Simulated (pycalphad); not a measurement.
An equivalent pycalphad script:

```python
from pycalphad import Database, equilibrium, calculate, variables as v
import numpy as np
db = Database('COST507.tdb')
comps = ['MG', 'CU', 'VA']
phases = ['CUMG2', 'FCC_A1', 'HCP_A3', 'LAVES_C15', 'LIQUID']
eq = equilibrium(db, comps, phases, {v.X('CU'): 0.357, v.T: np.arange(1600, 349, -25), v.P: 101325, v.N: 1}, output=['HM', 'SM'])
```

CALPHAD calculation (pycalphad, COST 507 light-alloy database (1999)), 1 atm. No gas phase is included, though pure Mg would boil below 1327 °C. These are 1990s assessments: newer ones move some temperatures and phases. Amounts are mole fractions of atoms. Diffusion is slow at the low end, where real alloys seldom reach equilibrium.

Results at three of the temperatures:

```
T = 1150.00 K, P = 101325 Pa, N = 1 mol of atoms
G = -70204 J/mol, H = 26858 J/mol, S = 84.40 J/(mol K)  (SER reference)
chemical potentials (J/mol): Mg -65477, Cu -78719
phase             fraction      x(Mg)      x(Cu)
LIQUID              1.0000     0.6430     0.3570
```

```
T = 850.00 K, P = 101325 Pa, N = 1 mol of atoms
G = -46279 J/mol, H = 17199 J/mol, S = 74.68 J/(mol K)  (SER reference)
chemical potentials (J/mol): Mg -41799, Cu -54348
phase             fraction      x(Mg)      x(Cu)
LIQUID              1.0000     0.6430     0.3570
```

```
T = 700.00 K, P = 101325 Pa, N = 1 mol of atoms
G = -37350 J/mol, H = 1117 J/mol, S = 54.95 J/(mol K)  (SER reference)
chemical potentials (J/mol): Mg -34583, Cu -42335
phase             fraction      x(Mg)      x(Cu)
CUMG2               0.9265     0.6667     0.3333
LAVES_C15           0.0735     0.3448     0.6552
```

Changes of the phase set, refined by bisection:

```json
[
 {"T (°C)": "566.1", "phases above": "liquid", "phases below": "CUMG2 + liquid"},
 {"T (°C)": "552.3", "phases above": "CUMG2 + liquid", "phases below": "CUMG2 + LAVES_C15"}
]
```

Database names, with the compositions (at.%) that they take in these runs: CUMG2: Mg 67 Cu 33; LAVES_C15: Cu 64-67 Mg 33-36.
